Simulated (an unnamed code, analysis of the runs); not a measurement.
# Conductance against length: 1,4-phenylene with methyl sulfide ends, between Au (111) faces with adatoms, and longer members, part 2 of 4

Aim: the decay constant of the conductance with molecular length.

unnamed code; DFT PBE, plane waves, PAW; relaxation of a junction, electrodes held but for their tips (the session's first sound run).

So far. Step 2 (Relaxing the junction, 94 atoms, molecule oligophenyl …): The largest force component on a free atom ends at 0.024 eV/Å, under the limit of 0.05. The apex atoms end 9.17 Å apart, and their nearest bridge atoms lie at 2.39 Å (Au–S) and 2.39 Å (Au–S).

### Step 3. Transmission between the leads, 94 atoms, molecule oligophenyl 1, methyl sulfide ends, units 1

This step: DFT PBE, plane waves, PAW; transmission of a junction between electrodes (unnamed code).

The cell is now read as a scatterer between two semi-infinite leads, named by two sites one period apart. The scattering states in its self-consistent potential are matched to the leads' states at each energy. A mesh across the current samples the surface zone of the faces.

Contents of input.yaml:

```yaml
crystal:
  lattice:
    - [8.8246926292, 0.0, 0.0]
    - [4.4123463146, 7.6424079975, 0.0]
    - [0.0, 0.0, 30.3169767274]
  atoms:
    - { symbol: Au, position: [0.722222222, 0.722222222, 1.0e-09] }
    - { symbol: Au, position: [0.722222222, 0.055555556, 1.0e-09] }
    - { symbol: Au, position: [0.722222222, 0.388888889, 1.0e-09] }
    - { symbol: Au, position: [0.055555556, 0.722222222, 1.0e-09] }
    - { symbol: Au, position: [0.055555556, 0.055555556, 1.0e-09] }
    - { symbol: Au, position: [0.055555556, 0.388888889, 1.0e-09] }
    - { symbol: Au, position: [0.388888889, 0.722222222, 1.0e-09] }
    - { symbol: Au, position: [0.388888889, 0.055555556, 1.0e-09] }
    - { symbol: Au, position: [0.388888889, 0.388888889, 1.0e-09] }
    - { symbol: Au, position: [0.833333333, 0.833333333, 0.0792221855] }
    - { symbol: Au, position: [0.833333333, 0.166666667, 0.0792221855] }
    - { symbol: Au, position: [0.833333333, 0.5, 0.0792221855] }
    - { symbol: Au, position: [0.166666667, 0.833333333, 0.0792221855] }
    - { symbol: Au, position: [0.166666667, 0.166666667, 0.0792221855] }
    - { symbol: Au, position: [0.166666667, 0.5, 0.0792221855] }
    - { symbol: Au, position: [0.5, 0.833333333, 0.0792221855] }
    - { symbol: Au, position: [0.5, 0.166666667, 0.0792221855] }
    - { symbol: Au, position: [0.5, 0.5, 0.0792221855] }
    - { symbol: Au, position: [0.944444444, 0.944444444, 0.15844437] }
    - { symbol: Au, position: [0.944444444, 0.277777778, 0.15844437] }
    - { symbol: Au, position: [0.944444444, 0.611111111, 0.15844437] }
    - { symbol: Au, position: [0.277777778, 0.944444444, 0.15844437] }
    - { symbol: Au, position: [0.277777778, 0.277777778, 0.15844437] }
    - { symbol: Au, position: [0.277777778, 0.611111111, 0.15844437] }
    - { symbol: Au, position: [0.611111111, 0.944444444, 0.15844437] }
    - { symbol: Au, position: [0.611111111, 0.277777778, 0.15844437] }
    - { symbol: Au, position: [0.611111111, 0.611111111, 0.15844437] }
    - { symbol: Au, position: [0.055555556, 0.055555556, 0.237666554] }
    - { symbol: Au, position: [0.055555556, 0.388888889, 0.237666554] }
    - { symbol: Au, position: [0.055555556, 0.722222222, 0.237666554] }
[... 58 atom lines left out ...]
    - { symbol: Au, position: [0.944444444, 0.611111111, 0.920777817] }
    - { symbol: Au, position: [0.944444444, 0.944444444, 0.920777817] }
    - { symbol: Au, position: [0.944444444, 0.277777778, 0.920777817] }
    - { symbol: Au, position: [0.277777778, 0.611111111, 0.920777817] }
    - { symbol: Au, position: [0.277777778, 0.944444444, 0.920777817] }
    - { symbol: Au, position: [0.277777778, 0.277777778, 0.920777817] }
kpoints:
  mp_grid: { grid: [4, 4, 1] }
scf:
  occupations: { method: fermi_dirac, width: 0.1 }
hamiltonian:
  xc: pbe
output:
  transmission: { leads: [[85, 0]], e_range: [-0.7, 0.7], de: 0.035, kmesh: [4, 4] }
  dos: { projected: true, e_range: [-5, 4] }
  write_potential: true
  write_density: true
  volumetric_format: npy
```

Command:

```bash
> dft run input.yaml --threads 16 --pin off --max-ram 61440MiB --backend cuda --events-out ev --progress --plain --runs-dir out --max-vram 78GiB
```

Numbers of over 12 decimals in the logs are rounded to 6 here.

What it wrote:

```text
[...]
Crystal: 94 atoms, lattice volume = 2044.635 Å³
Basis set: ecut = 420 eV, 39947 PW (Γ)
Bands: 876, of which v1, the nominal top of the filled ones, is band 730 counted from 1 (729 counted from 0)
Symmetry: 2 space group operations
[...]
k-points: 10 of 16
[...]
SCF iter   1: F=—  HF=-977015.635920 eV  |F-HF|=—  |Δ(HF+E_count)|=         —  Δρ=3.68e-3  dr2=9.45e0  ethr=1.77e-3  ⟨swp⟩=6.0  Hψ=33426  notcnv=0  defer=170
[...]
SCF iter   9: F=-977015.348061 eV  HF=-977015.348061 eV  |F-HF|=1.30e-8  |Δ(HF+E_count)|=   2.49e-8  Δρ=7.69e-7  dr2=2.43e-8  ethr=6.85e-12  ⟨swp⟩=11.9  Hψ=36899  notcnv=0
SCF 1 converged in 9 iterations: F = -977015.348061 eV  dr2 = 2.43e-8
[...]
transmission: 49 of 470 steps passed
transmission: 97 of 470 steps passed
[...]
transmission: 470 of 470 steps passed
[...]
SCF converged after 9 iterations
[...]
--- Transmission ---
  basis      : 595 plane waves across, 47 finite elements along
  points     : 10, standing for a mesh of 4 x 4
  on the GPU : 10 of these points
  filling    : by the input's occupations and mesh, since the crystals that have channels conduct as metals do. If one of these is a semiconductor, that mesh has misplaced its level
  energies   : 41 from -0.700000 to 0.700000 eV about the Fermi level, 0.035000 eV apart; the leads are filled to 0.000000 eV, and channels, transmission and decay are at 0.000000 eV
  crystal 0  : Au9, at the sites [85, 0], period 2.4018 Å, over 19.21 Å; its Hamiltonian steps by up to 23.8 meV
    offset         : up to 0.0000 Å between an atom of the period and one for which it stands
    filled         : 0.5 meV under the level at which it is neutral
    channels       : 7.687500e0 a spin
    conductance    : 8.8238e14 S/m² at 300 K; may be off by some 0.0 % by where its bands' edges are placed, 11.5 % from the k-mesh, 0.0 % from the distance to neutral
  junction   : crystal 0 to crystal 0, -0.50 to 27.41 Å
    transmission   : 3.592542e-2 a spin
    conductance    : 4.1798e12 S/m² at 300 K (2.7075e12 on every other point, 4.1746e12 on every other energy)
    error estimate : 0.1 % from the energy spacing and 8.5 % from band edges of the leads and from resonances (wavevectors taken as independent; lower de), 72.4 % from the k-mesh, 11.1 % from the steps of its leads' Hamiltonians or their offsets (lay more layers), 0.1 % from the distance to neutral
    resistance     : 2.3811e-1 Ω µm² beyond half of each lead's own
```

Run time: 4 min. Hardware: 1 × NVIDIA GB200 with 16 threads of Arm Neoverse V2, shared host; peak memory 18 GiB; 31 min of CPU time.

In the SCF lines HF is the Harris–Foulkes energy and dr2 the Hartree energy of the density residual, in eV; the loop may stop once dr2 is under the threshold and the program's other checks hold. Hψ counts applications of the Hamiltonian.

Numbers from this step:

```
energy at zero smearing                                      : -977014.8699 eV
transmission at the energy nearest the Fermi level, one spin : 0.03593
step of the lead's Hamiltonian                               : 23.8 meV
conductance of the junction                                  : 0.03638 G₀
conductance of the bulk lead, a 3×3 cell, mean over the mesh : 7.681 G₀
channels of the bulk lead, one spin, mean over the mesh      : 7.688
```

The transmission, one spin by energy, zero at the Fermi level:

```csv
energy (eV),"transmission, one spin"
-0.700,0.0228
-0.665,0.0239
-0.630,0.0257
-0.595,0.029
-0.560,0.0349
-0.525,0.0434
-0.490,0.0499
-0.420,0.0373
-0.385,0.0297
-0.350,0.0266
-0.315,0.0262
-0.280,0.0263
-0.245,0.0270
-0.210,0.0277
-0.175,0.0287
-0.140,0.0297
-0.105,0.0309
-0.070,0.0323
-0.035,0.0340
0.000,0.0359
0.035,0.0384
0.070,0.0416
0.105,0.0455
0.140,0.0515
0.175,0.0617
0.210,0.0994
0.245,0.0909
0.280,0.0439
0.315,0.0309
0.350,0.0280
0.385,0.0278
0.420,0.0287
0.490,0.0318
0.525,0.0339
0.560,0.0365
0.595,0.0394
0.630,0.0428
0.665,0.0469
0.700,0.0515
```

Open channels of the lead, one spin against energy, zero at the Fermi level:

energy (eV), open channels of the lead, one spin and a bar from the least value:
```
   -0.700       5.69 
   -0.665       5.81 ##
   -0.595       5.81 ##
   -0.560       5.81 ##
   -0.490       5.81 ##
   -0.455       5.81 ##
   -0.420       6.56 #############
   -0.350       6.56 #############
   -0.315       7.31 ########################
   -0.280       7.69 ##############################
   -0.210       7.69 ##############################
   -0.175       7.69 ##############################
   -0.105       7.69 ##############################
   -0.070       7.69 ##############################
   -0.035       7.69 ##############################
    0.000       7.69 ##############################
    0.035       7.69 ##############################
    0.070       7.69 ##############################
    0.105       7.69 ##############################
    0.175       7.69 ##############################
    0.210       7.69 ##############################
    0.280       7.31 ########################
    0.315       7.31 ########################
    0.350       7.31 ########################
    0.420       7.31 ########################
    0.455       7.31 ########################
    0.490       7.31 ########################
    0.560       7.31 ########################
    0.595       7.31 ########################
    0.665       7.31 ########################
    0.700       7.31 ########################
```

The planar mean of the electrostatic potential energy, less the Fermi level oscillates, so the rows of the table below give means over windows of 1 Å about each position, cut where the curve ends. Its maxima inside the range that stand out by 2 % of the span (Å: eV): 1.1: 0.803, 3.5: 0.763, 6.0: 0.957, 8.7: 2.89, 10.2: 2.71, 11.9: 1.94, 15.9: 1.99, 17.5: 2.74, 19.2: 2.90, 22.0: 0.614, 24.3: 0.921, 26.7: 0.883, 29.1: 0.845. Its minima: 2.4: -16.2, 4.9: -16.0, 7.3: -15.8, 9.5: 2.14, 11.2: 0.484, 12.9: 0.641, 16.8: 0.503, 18.5: 2.16, 20.8: -16.0, 23.2: -16.2, 25.5: -16.2, 27.8: -15.9.

Table of planar mean of the electrostatic potential energy, less the Fermi level by z; means over each step:

z (Å), planar mean of the electrostatic potential energy, less the Fermi level (eV) and a bar from the least value:
```
        0      -13.8 
        1       -2.7 ####################
        2      -10.8 ######
        3       -7.9 ###########
        4       -4.7 #################
        5      -13.1 #
        6       -1.8 ######################
        7      -12.7 ##
        8       -4.1 ##################
        9        2.5 ##############################
       10        2.4 ##############################
       11        1.2 ############################
       12        1.7 ############################
       13        0.8 ###########################
       14        0.9 ###########################
       15        0.9 ###########################
       16        1.6 ############################
       17        1.3 ############################
       18        2.4 ##############################
       19        2.5 ##############################
       20       -5.5 ###############
       21      -12.0 ###
       22       -1.8 ######################
       23      -13.7 
       24       -3.7 ###################
       25       -9.2 ########
       26       -9.5 ########
       27       -3.5 ###################
       28      -13.8 
       29       -1.9 ######################
       30      -10.2 #######
```

By hand: the program gives 4.1798 × 10^12 S/m² over the cell's cross-section of 67.44 Å² = 6.744 × 10^-19 m², so one cell conducts 2.819 × 10^-6 S. Divided by G0 = 2e²/h = 7.748 × 10^-5 S this is 0.0364 G0, a resistance of 355 kΩ.

The conductance is 0.0364 G₀. The value hangs on where a semilocal functional puts the molecule's levels, which is known only roughly. The lead's Hamiltonian steps by 23.8 meV, which the program lets pass, though it counts in the error estimate. The largest term of the program's error estimate is 72 %, from the k-mesh.

### Step 4. Conductance and thermopower from T(E), 94 atoms

This step: Landauer integrals over the computed T(E), interpolated linearly between its energies (analysis of the runs above).

Conductance and thermopower are moments of T(E) over the thermal window; sliding the window along E stands for a gate that leaves T(E) rigid.

Numbers from this step:

```
conductance at 300 K, interpolated from T(E) : 0.03646 G₀
thermopower at 300 K                         : -14.38 μV/K
Lorenz number over L0                        : 1.045
```

T(E) held rigid; rough near sharp steps of T(E). Conductance at 300 K against shift of the leads' level:

```csv
shift of the leads' level (eV),conductance at 300 K (G₀)
-0.350,0.0289
-0.300,0.0270
-0.250,0.0271
-0.200,0.0281
-0.150,0.0295
-0.100,0.0313
-0.050,0.0335
0.000,0.0365
0.050,0.0406
0.100,0.0472
0.150,0.0591
0.200,0.0744
0.250,0.0691
0.300,0.0455
0.350,0.0323
```

T(E) held rigid; rough near sharp steps of T(E). Thermopower at 300 K against shift of the leads' level:

```csv
shift of the leads' level (eV),thermopower at 300 K (μV/K)
-0.350,18.6
-0.300,4.38
-0.250,-3.06
-0.200,-6.20
-0.150,-7.82
-0.100,-9.31
-0.050,-11.3
0.000,-14.4
0.050,-19.4
0.100,-27.5
0.150,-33.7
0.200,-13.0
0.250,34.2
0.300,59.4
0.350,34.0
```

The two levels move by half the bias each and T(E) is held rigid. Table of current from the zero-bias T(E) by bias:

```csv
bias (V),current from the zero-bias T(E) (μA)
0.000,0
0.100,0.284
0.200,0.579
0.300,0.900
0.400,1.27
0.500,1.67
0.600,1.99
0.700,2.25
0.800,2.49
```

By hand, Mott's formula: S = −(π²k²T/3e) d ln T/dE, and π²k²T/3e = 7.33 μV/K × eV at 300 K. The computed T is 0.0323 at -0.070 eV and 0.0416 at +0.070 eV, so d ln T/dE ≈ 1.81 per eV and S ≈ -13.3 μV/K, against -14.4 from the integrals.

The thermopower is -14.4 μV/K. The Lorenz ratio is 1.04, where the Wiedemann-Franz law gives 1. These values rest on a semilocal level alignment and on the mesh across the current. Moving the level by up to 0.1 eV either way gives -28 to -9.3 μV/K.

### Step 5. Relaxation of the scattering region, 104 atoms, molecule oligophenyl 2, methyl sulfide ends, units 2

This step: DFT PBE, plane waves, PAW; relaxation of a junction, electrodes held but for their tips (unnamed code).

System of this step: 4,4'-biphenylene with methyl sulfide ends, between Au (111) faces with adatoms. The cell holds 104 atoms: 74 Au, 2 S, 14 C and 14 H. Its edges and angles: a = 8.825 Å, b = 8.825 Å, c = 34.041 Å, α = 90.0°, β = 90.0°, γ = 60.0°. Electrodes: Au (111) 3x3 face with an adatom; the apex atoms were set 12.761 Å apart; the free molecule is CSc1ccc(-c2ccc(SC)cc2)cc1. Regions: lower lead, 37 atoms (37 Au); bridge, 30 atoms (2 S, 14 C and 14 H); upper lead, 37 atoms (37 Au). The structure is stacked along c, and the current runs across the ab planes.

The bridge and the electrodes' tips relax, while 72 atoms stay at the lead's spacing, so that the ends still repeat as a lead.

Contents of input.yaml:

```yaml
crystal:
  lattice:
    - [8.8246926292, 0.0, 0.0]
    - [4.4123463146, 7.6424079975, 0.0]
    - [0.0, 0.0, 34.0410326816]
  atoms:
    - { symbol: Au, position: [0.722222222, 0.722222222, 0.0] }
    - { symbol: Au, position: [0.722222222, 0.055555556, 0.0] }
    - { symbol: Au, position: [0.722222222, 0.388888889, 0.0] }
    - { symbol: Au, position: [0.055555556, 0.722222222, 0.0] }
    - { symbol: Au, position: [0.055555556, 0.055555556, 0.0] }
    - { symbol: Au, position: [0.055555556, 0.388888889, 0.0] }
    - { symbol: Au, position: [0.388888889, 0.722222222, 0.0] }
    - { symbol: Au, position: [0.388888889, 0.055555556, 0.0] }
    - { symbol: Au, position: [0.388888889, 0.388888889, 0.0] }
    - { symbol: Au, position: [0.833333333, 0.833333333, 0.070555354] }
    - { symbol: Au, position: [0.833333333, 0.166666667, 0.070555354] }
    - { symbol: Au, position: [0.833333333, 0.5, 0.070555354] }
    - { symbol: Au, position: [0.166666667, 0.833333333, 0.070555354] }
    - { symbol: Au, position: [0.166666667, 0.166666667, 0.070555354] }
    - { symbol: Au, position: [0.166666667, 0.5, 0.070555354] }
    - { symbol: Au, position: [0.5, 0.833333333, 0.070555354] }
    - { symbol: Au, position: [0.5, 0.166666667, 0.070555354] }
    - { symbol: Au, position: [0.5, 0.5, 0.070555354] }
    - { symbol: Au, position: [0.944444444, 0.944444444, 0.141110708] }
    - { symbol: Au, position: [0.944444444, 0.277777778, 0.141110708] }
    - { symbol: Au, position: [0.944444444, 0.611111111, 0.141110708] }
    - { symbol: Au, position: [0.277777778, 0.944444444, 0.141110708] }
    - { symbol: Au, position: [0.277777778, 0.277777778, 0.141110708] }
    - { symbol: Au, position: [0.277777778, 0.611111111, 0.141110708] }
    - { symbol: Au, position: [0.611111111, 0.944444444, 0.141110708] }
    - { symbol: Au, position: [0.611111111, 0.277777778, 0.141110708] }
    - { symbol: Au, position: [0.611111111, 0.611111111, 0.141110708] }
    - { symbol: Au, position: [0.055555556, 0.055555556, 0.211666063] }
    - { symbol: Au, position: [0.055555556, 0.388888889, 0.211666063] }
    - { symbol: Au, position: [0.055555556, 0.722222222, 0.211666063] }
[... 68 atom lines left out ...]
    - { symbol: Au, position: [0.944444444, 0.611111111, 0.929444646] }
    - { symbol: Au, position: [0.944444444, 0.944444444, 0.929444646] }
    - { symbol: Au, position: [0.944444444, 0.277777778, 0.929444646] }
    - { symbol: Au, position: [0.277777778, 0.611111111, 0.929444646] }
    - { symbol: Au, position: [0.277777778, 0.944444444, 0.929444646] }
    - { symbol: Au, position: [0.277777778, 0.277777778, 0.929444646] }
kpoints:
  mp_grid: { grid: [2, 2, 1] }
scf:
  occupations: { method: fermi_dirac, width: 0.1 }
hamiltonian:
  xc: pbe
relax:
  constraints:
    - { sites: [0, 1, 2, 3, 4, 5, 6, 7, 8, 9, 10, 11, 12, 13, 14, 15, 16, 17, 18, 19, 20, 21, 22, 23, 24, 25, 26, 27, 28, 29, 30, 31, 32, 33, 34, 35, 68, 69, 70, 71, 72, 73, 74, 75, 76, 77, 78, 79, 80, 81, 82, 83, 84, 85, 86, 87, 88, 89, 90, 91, 92, 93, 94, 95, 96, 97, 98, 99, 100, 101, 102, 103] }
  f_tol: 0.05
  max_steps: 35
```

What it wrote:

```text
[...]
Crystal: 104 atoms, lattice volume = 2295.792 Å³
Basis set: ecut = 420 eV, 44831 PW (Γ), exchange–correlation on 120×120×480 points (8 copies of the dense FFT grid, shifted against one another)
Bands: 893, of which v1, the nominal top of the filled ones, is band 744 counted from 1 (743 counted from 0)
Symmetry: 1 space group operations
[...]
k-points: 4
[...]
- { symbol: Au, position: [0.277777778, 0.611111, 0.717778583] }
    - { symbol: Au, position: [0.277778, 0.944444, 0.717778583] }
    - { symbol: Au, position: [0.611111111, 0.277778, 0.717778583] }
    - { symbol: Au, position: [0.611111111, 0.611111, 0.717778583] }
    - { symbol: Au, position: [0.611111111, 0.944444, 0.717778583] }
    - { symbol: Au, position: [0.944444, 0.277778, 0.717778583] }
[...]
- { symbol: Au, position: [0.944444, 0.277778, 0.929445] }
    - { symbol: Au, position: [0.277777778, 0.611111, 0.929445] }
    - { symbol: Au, position: [0.277778, 0.944444, 0.929445] }
    - { symbol: Au, position: [0.277777778, 0.277778, 0.929445] }
```

Elapsed: 76 s, on 1 × NVIDIA GB200 with 16 threads; peak memory 2 GiB.

Step by step (22 of 30):

```csv
step,energy less that of the first step (eV),largest force component (eV/Å)
1,0.0000,0.6953
2,-0.1398,0.7106
4,-0.2466,0.2611
5,-0.2777,0.1145
7,-0.3271,0.0880
8,-0.3446,0.1177
9,-0.3566,0.1549
11,-0.3712,0.1983
12,-0.3775,0.1874
13,-0.3831,0.2140
15,-0.3939,0.2413
16,-0.3989,0.2316
18,-0.4083,0.2312
19,-0.4128,0.2957
20,-0.4167,0.3143
22,-0.4240,0.2798
23,-0.4292,0.1922
24,-0.4329,0.1912
26,-0.4367,0.1403
27,-0.4379,0.0792
29,-0.4386,0.0572
30,-0.4387,0.0144
```

The atoms that moved most (Å):

```csv
atom,dx,dy,dz,length
H55,-1.568,3.656,0.441,4.002
H56,-1.290,2.795,0.470,3.114
C39,-1.354,2.668,0.515,3.036
H54,-2.068,2.021,0.864,3.017
H57,0.126,2.070,-0.057,2.074
S38,0.139,2.054,0.091,2.061
C41,0.149,1.977,0.012,1.983
C40,0.118,1.945,0.085,1.950
```

The largest force component on a free atom ends at 0.014 eV/Å, under the limit of 0.05. The apex atoms end 12.94 Å apart, and their nearest bridge atoms lie at 2.42 Å (Au–S) and 2.41 Å (Au–S).

(Part 2 of 4 ends here.)

[Logs are printed without paths, hosts, clocks, repeated set-up lines and the standing remarks that a program may print on its own settings, such as how far it seeks lower states.]

[Hosts, paths, dates, database ids (printed as entryN), source tags and the programs' standing remarks are cut or masked in the printed files.]
